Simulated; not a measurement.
Input:

Input for the program:
```yaml
crystal:
  periodic: [false, false, false]
  atoms:
    - {symbol: N, position_ang: [0.00000000, 0.00000000, 0.00000000]}
    - {symbol: O, position_ang: [0.00000000, 0.00000000, 1.11537460]}
    - {symbol: O, position_ang: [-0.00000000, -0.00000000, -1.11537460]}
basis:
  gaussian:
    orbitals: def2-TZVPD
hamiltonian:
  xc: {name: B2PLYP}
total_charge: 1
magnetization: {spin_polarized: false}
correlation: {electrons: outside_noble_gas}
```

**Question.** Predict the final energy.

**Answer.** -204.69531 Eh (B2PLYP/def2-TZVPD). The basis has 117 functions.

It need not be the lowest isomer of its formula.
